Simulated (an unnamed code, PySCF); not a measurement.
C2H8S2Si, singlet, at a GFN2-xTB geometry. Base run: CASSCF(2,2)/STO-3G (PySCF).

PySCF was given this input:
```python
from pyscf import gto, scf, mcscf
import numpy

mol = gto.Mole()
mol.atom = '''
    Si   -0.164281   -1.192612    0.117776
    S     1.093754    0.008937    1.375853
    C     2.170507    0.778420    0.120668
    S    -1.087400    0.037194   -1.380408
    C    -1.885166    1.293048   -0.325235
    H    -1.148920   -1.734971    1.032521
    H     0.614598   -2.143996   -0.649455
    H     1.564332    1.206239   -0.672371
    H     2.847474    0.030771   -0.280504
    H     2.732324    1.557232    0.624855
    H    -1.165807    1.686896    0.386660
    H    -2.726772    0.845472    0.193971
    H    -2.231022    2.082019   -0.984248
'''
mol.basis = 'sto-3g'
mol.charge = 0
mol.spin = 0
mol.verbose = 3
mol.build()

mf = scf.RHF(mol)
mf.kernel()
mc = mcscf.CASSCF(mf, 2, 2)
mc.fix_spin_(ss=0.0)
mc.kernel()
occ = numpy.linalg.eigvalsh(mc.fcisolver.make_rdm1(mc.ci, mc.ncas, mc.nelecas))[::-1]
ss = mc.fcisolver.spin_square(mc.ci, mc.ncas, mc.nelecas)[0]
print('natural occupations', occ.round(4), ' <S^2>', round(ss, 4))
```

Programs used: unnamed code, PySCF; a row that names a program was run with it.

Variants of this job, named by their change:

| change | ΔE vs base (mEh) | natural occupations | <S^2> of the state |
|---|---|---|---|
| base | 0.000 | 1.98 0.02 | 0.00 |
| orbitals = fixed (CASCI); correction = SC-NEVPT2 | -179.6 | 2.00 0.00 | 0.00 |
| fix_spin_ = off | 0.000 | 1.98 0.02 | 0.00 |
| active space = 6 electrons, 7 orbitals | -32.085 | 1.98 1.97 1.97 0.03 0.02 0.02 0.00 | 0.00 |
| orbitals = fixed (CASCI) | 11.378 | 2.00 0.00 | 0.00 |
| conv_tol = 1e-5 | 0.001 | 1.98 0.02 | 0.00 |
| code = unnamed; correction = SC-NEVPT2, all electrons | -184.2 | - | - |
| code = unnamed | -6.207 | - | - |
| active space = 6 electrons, 5 orbitals | -15.211 | 2.00 1.98 1.97 0.03 0.02 | 0.00 |
| solver = newton | 8.008 | 1.99 0.01 | 0.00 |
| state_average = 2 states | 17.796 | - | - |

Active orbitals are taken around the Fermi level unless the row says otherwise; CASSCF can end in different local minima, and two programs can end on different orbitals. State-averaged rows give the lowest state.
